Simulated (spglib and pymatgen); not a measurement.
This cell was written in a non-standard basis with a shifted origin.

```
KPH2O4
1.0
    0.50781     7.36769     7.53522
   -7.54348     7.36769     0.00000
   -7.54348     0.00000     0.00000
H K O P
8 4 16 4
Direct
  0.21985   0.03422   0.14801
  0.87958   0.72528   0.21679
  0.37958   0.96912   0.47295
  0.42975   0.26974   0.79083
  0.92975   0.32432   0.23625
  0.27002   0.33484   0.46589
  0.71985   0.97964   0.70259
  0.77002   0.57868   0.72205
  0.07480   0.86924   0.00216
  0.07480   0.56389   0.80751
  0.57480   0.43472   0.93668
  0.57480   0.74007   0.13133
  0.91859   0.30608   0.12037
  0.71454   0.94219   0.53953
  0.43506   0.22167   0.03941
  0.73101   0.99788   0.81847
  0.14090   0.83970   0.69359
  0.50870   0.46426   0.24525
  0.23101   0.99366   0.32269
  0.93506   0.36177   0.39931
  0.64090   0.33206   0.70123
  0.00870   0.97190   0.23761
  0.48005   0.93757   0.56778
  0.98005   0.55589   0.44946
  0.41859   0.31030   0.61615
  0.16955   0.36639   0.37106
  0.66955   0.74807   0.48938
  0.21454   0.08229   0.89943
  0.57480   0.29489   0.57651
  0.57480   0.97620   0.39520
  0.07480   0.00907   0.36233
  0.07480   0.32776   0.54364
```

**Question.** What is the symmetry of this crystal? Give space group, standard cell and sites.

**Answer.** Monoclinic, point group 2/m, Pearson symbol mP32; the primitive cell holds 32 atoms. Sites, in one of the equivalent choices of origin:

Space group P2/c (No. 13); a = 7.5435 Å, b = 7.3677 Å, c = 10.3092 Å, α = γ = 90.00°, β = 133.04°

```csv
atom,site,symmetry,x,y,z
K,2f,2,0.5000,0.0327,0.7500
K,2e,2,0.0000,0.6619,0.2500
H,4g,1,0.2341,0.6281,0.0548
H,4g,1,0.3342,0.2773,0.3950
P,2f,2,0.5000,0.4258,0.2500
P,2e,2,0.0000,0.1071,0.2500
O,4g,1,0.4706,0.3200,0.1103
O,4g,1,0.2713,0.5592,0.1553
O,4g,1,0.2113,0.2479,0.4062
O,4g,1,0.0958,0.0038,0.1839
```

Coordinates from mp-699437 of the Materials Project (computed, not measured). By spglib and pymatgen, symprec 0.01 Å.
